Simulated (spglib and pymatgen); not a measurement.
This cell was written in a non-standard basis with a shifted origin.

```
CELL_PARAMETERS angstrom
      0.00000     0.00000     6.12520
     -6.06883    -6.06883     3.06260
     12.13766     0.00000     0.00000
ATOMIC_POSITIONS crystal
  Ho 0.57215 0.36407 0.27178
  Ho 0.73389 0.04059 0.54742
  Ho 0.23389 0.04059 0.11004
  Ho 0.87171 0.76495 0.11004
  Ho 0.07215 0.36407 0.70916
  Ho 0.37171 0.76495 0.27178
  Ho 0.93433 0.63971 0.54742
  Ho 0.40302 0.20233 0.90960
  Ho 0.90302 0.20233 0.90960
  Ho 0.43433 0.63971 0.70916
  In 0.31559 0.87719 0.58446
  In 0.90302 0.20233 0.40960
  In 0.81559 0.87719 0.90960
  In 0.49045 0.52747 0.90960
  In 0.99045 0.52747 0.23474
  In 0.40302 0.20233 0.40960
```

Problem. Reduce this cell to its standard setting and name the space group.

Solution. Tetragonal, point group 4/mmm, Pearson symbol tI32; the primitive cell holds 16 atoms. Sites, in one of the equivalent choices of origin:

Space group I4/mcm (No. 140); a = 12.138 Å, b = 12.138 Å, c = 6.125 Å, α = 90.00°, β = 90.00°, γ = 90.00°

| atom | site | symmetry | x | y | z |
|---|---|---|---|---|---|
| Ho | 16k | m.. | 0.0809 | 0.2187 | 0.0000 |
| Ho | 4b | -42m | 0.0000 | 0.5000 | 0.2500 |
| In | 8h | m.2m | 0.3374 | 0.1626 | 0.0000 |
| In | 4a | 422 | 0.0000 | 0.0000 | 0.2500 |

Structure: Materials Project mp-1189750, relaxed with DFT. By spglib and pymatgen, symprec 0.01 Å.
